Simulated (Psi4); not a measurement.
HNa, triplet, at the geometry of the source list (a higher spin typed on purpose: for a closed-shell molecule this is an excited state), with bond 2-1 at 1.6 times its length; CAM-B3LYP/def2-SVP (Psi4).

The Psi4 input:
```
memory 2 GB

molecule mol {
0 3
  Na    0.434500    0.131800   -0.635400
  H    -0.955900   -0.289960    1.397880
}

set basis def2-svp
set reference uks
set scf_type cd

energy('cam-b3lyp')
print_variables()
```

Output, abridged:

```
   => Loading Basis Set <=

    Name: DEF2-SVP
    Role: ORBITAL
    Keyword: BASIS

Traceback (most recent call last):
  File "psi4", line 375, in <module>
  File "<string>", line 24, in <module>
  File "site-packages/psi4/driver/driver.py", line 533, in energy
  File "site-packages/psi4/driver/procrouting/proc.py", line 2760, in run_scf
  File "site-packages/psi4/driver/procrouting/proc.py", line 1939, in scf_helper
  File "site-packages/psi4/driver/procrouting/proc.py", line 1433, in scf_wavefunction_factory
  File "site-packages/psi4/driver/procrouting/proc.py", line 1397, in build_functional_and_disp
  File "site-packages/psi4/driver/procrouting/dft/superfunctionals.py", line 135, in build_superfunctional

psi4.driver.p4util.exceptions.ValidationError: SCF: SCF_TYPE (CD) not supported for range-separated functionals, plese use SCF_TYPE = 'DF' to automatically select the correct JK build.

Printing out the relevant lines from the Psithon --> Python processed input file:
    ""","mol")
    core.IO.set_default_namespace("mol")
    core.set_global_option("BASIS", "def2-svp")
    core.set_global_option("REFERENCE", "uks")
    core.set_global_option("SCF_TYPE", "cd")
--> energy('cam-b3lyp')
    print_variables()

!----------------------------------------------------------------------------------!
!                                                                                  !
!  SCF: SCF_TYPE (CD) not supported for range-separated functionals, plese use     !
!     SCF_TYPE = 'DF' to automatically select the correct JK build.                !
!                                                                                  !
!----------------------------------------------------------------------------------!
```

The input was rejected before any calculation.
